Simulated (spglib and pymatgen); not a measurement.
## Na2ScPCO7: a form to analyse

```
CELL_PARAMETERS angstrom
      5.18905     0.00000     0.00000
      0.00000     6.67148     0.00000
     -0.00539     0.00000     9.00225
ATOMIC_POSITIONS crystal
  Na 0.23870 0.00360 0.77850
  Na 0.76130 0.99640 0.22150
  Na 0.76130 0.50360 0.22150
  Na 0.23870 0.49640 0.77850
  Sc 0.78760 0.75000 0.63930
  Sc 0.21240 0.25000 0.36070
  P  0.70900 0.25000 0.57610
  P  0.29100 0.75000 0.42390
  C  0.72810 0.75000 0.92240
  C  0.27190 0.25000 0.07760
  O  0.30950 0.25000 0.94050
  O  0.69050 0.75000 0.05950
  O  0.95600 0.75000 0.86090
  O  0.04400 0.25000 0.13910
  O  0.53770 0.75000 0.82500
  O  0.46230 0.25000 0.17500
  O  0.80070 0.43790 0.65710
  O  0.19930 0.56210 0.34290
  O  0.19930 0.93790 0.34290
  O  0.80070 0.06210 0.65710
  O  0.18100 0.75000 0.58360
  O  0.81900 0.25000 0.41640
  O  0.41080 0.25000 0.56480
  O  0.58920 0.75000 0.43520
```

Q: Compute the reciprocal basis b1, b2, b3 (a_i·b_j = 2π δ_ij).

A: rows in 1/Å:
```
1.2109  0.0000  0.0007
0.0000  0.9418  0.0000
0.0000  0.0000  0.6980
```

Zone volume 0.7959 Å⁻³.

Q: How many irreducible k-points remain of a Γ-centred 7×5×4 mesh, with time reversal?

A: 45 of 140.

Coordinates from mp-767518 of the Materials Project (computed, not measured). Worked out with spglib and pymatgen to 0.01 Å.
